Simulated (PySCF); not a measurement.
Gas-phase reaction: 6 CH3GeH3 ⇌ Ge2H6 + 2 C3H7 (i-propyl) + 4 GeH4

Computed with PySCF and rigid-rotor harmonic-oscillator thermochemistry at 1 bar. † marks an energy on the PBE0/def2-TZVP geometry and frequencies; other levels use their own. MP2 and CCSD(T) freeze the core. Open shells (unrestricted): C3H7 (i-propyl) (multiplicity 2); the rest are closed-shell singlets. Ge: all electrons, no relativistic terms. MP2 isn't extrapolated to the basis-set limit; its ΔH°(298 K) is 411.9 kJ in def2-SVP and 482.3 kJ in def2-TZVPP. CCSD(T) isn't extrapolated to the basis-set limit. The harmonic model lacks anharmonicity and excited electronic states, which grow with temperature; levels with a mode under 35 cm⁻¹ are left out. Internal rotation in CH3GeH3, Ge2H6, C3H7 (i-propyl) is treated as a harmonic vibration of one conformer, which makes the entropy rough.

| level | ΔE electronic, kJ | ΔH°(298 K), kJ | ΔS°(298 K), J/K | ΔG°(1800 K), kJ |
|---|---|---|---|---|
| BLYP/def2-TZVP† | 408 | 374 | 141 | 133 |
| CCSD(T)/def2-SVP† | 407 | 373 | 141 | 132 |
| HF/def2-TZVP† | 331 | 297 | 141 | 56 |
| MP2/def2-SVP† | 446 | 412 | 141 | 171 |
| MP2/def2-TZVPP† | 517 | 482 | 141 | 242 |
| PBE0/def2-QZVP† | 432 | 398 | 141 | 157 |
| PBE0/def2-SVP† | 411 | 377 | 141 | 136 |
| PBE0/def2-TZVP | 433 | 398 | 141 | 157 |
| r2SCAN/def2-TZVP† | 418 | 384 | 141 | 143 |
| LDA/def2-TZVP† | 470 | 435 | 141 | 195 |
ΔH° is lowest at HF/def2-TZVP† and highest at MP2/def2-TZVPP†. No reference value is set beside these.
